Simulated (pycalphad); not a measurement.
**Effect of Zn content in Cu-Zn**

All values are pycalphad results on the COST 507 light-alloy database (1999) (1 atm), not direct measurements. No gas phase is included, though pure Zn would boil below 1034 °C. These are 1990s assessments: newer ones move some temperatures and phases. Phase fractions are per mole of atoms. Kinetics are ignored, which matters at the lower temperatures.

```tsv
alloy	liquidus (°C)	first solid	solidus (°C)	phases at 127 °C
Cu-13.1Zn (wt.%)	1034	fcc	1018	fcc 1.00
Cu-26.09Zn (wt.%)	970	fcc	943	fcc 1.00
Cu-51.81Zn (wt.%)	…	…	…	…
Cu-77.16Zn (wt.%)	741	CUZN_GAMMA	614	hcp 0.76, CUZN_GAMMA 0.24
```

Problem. Complete the blanks.

Solution. 
- Cu-51.81Zn (wt.%), liquidus (°C): 863
- Cu-51.81Zn (wt.%), first solid: bcc
- Cu-51.81Zn (wt.%), solidus (°C): 854
- Cu-51.81Zn (wt.%), phases at 127 °C: ordered bcc (B2) 1.00

Database names, with the compositions (at.%) that they take in these runs: CUZN_GAMMA: Zn 56-69 Cu 31-44. In Cu-Zn the hcp model also describes the ε phase near CuZn₄.
